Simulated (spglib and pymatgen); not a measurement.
**InGa₂Cl₇ in Pna2₁**

```cif
data_Cl28Ga8In4
_chemical_formula_sum 'In4 Ga8 Cl28'
_space_group_name_H-M_alt 'Pna21'
_space_group_IT_number 33
_space_group_name_Hall 'P 2c -2n'
_cell_length_a 12.04125
_cell_length_b 9.02606
_cell_length_c 10.67308
_cell_angle_alpha 90.000
_cell_angle_beta 90.000
_cell_angle_gamma 90.000
loop_
_atom_site_label
_atom_site_type_symbol
_atom_site_symmetry_multiplicity
_atom_site_Wyckoff_symbol
_atom_site_fract_x
_atom_site_fract_y
_atom_site_fract_z
_atom_site_occupancy
In1 In 4 a 0.10850 0.36600 0.87540 1
Ga1 Ga 4 a 0.38370 0.38110 0.24200 1
Ga2 Ga 4 a 0.17700 0.43410 0.50100 1
Cl1 Cl 4 a 0.25470 0.26160 0.36800 1
Cl2 Cl 4 a 0.48790 0.19750 0.18690 1
Cl3 Cl 4 a 0.16040 0.63130 0.38530 1
Cl4 Cl 4 a 0.20990 0.95720 0.15610 1
Cl5 Cl 4 a 0.29070 0.48360 0.09370 1
Cl6 Cl 4 a 0.03150 0.03620 0.86400 1
Cl7 Cl 4 a 0.01990 0.33800 0.55490 1
```

Problem. How many optical modes are there at Γ, of which symmetry, and which show in IR and Raman spectra?

Solution. Point group mm2, 40 atoms in the primitive cell, 120 modes. Γ = 30A1 + 30A2 + 30B1 + 30B2. Acoustic: A1 + B1 + B2. IR active: 29A1 + 29B1 + 29B2. Raman active: 29A1 + 30A2 + 29B1 + 29B2. Silent: none. (Labels as in phonopy's character tables, standard setting.)

Problem. Which tensor components does the point group allow?

Solution. 
| Item | Result |
|---|---|
| Point group | mm2 |
| Centre of inversion | no |
| Chiral (Sohncke) group | no |
| Spontaneous polarisation | allowed, components z |
| Dielectric tensor | 3 independent; non-zero ε11, ε22, ε33 |
| Piezoelectric tensor | 5 independent; non-zero d15, d24, d31, d32, d33 |
| Elastic tensor | 9 independent; non-zero C11, C12, C13, C22, C23, C33, C44, C55, C66 |

(Cartesian frame: a along x, b in the xy plane; Voigt indices.)

Structure: Materials Project mp-571379, relaxed with DFT. Analysis: spglib and pymatgen, 0.01 Å.
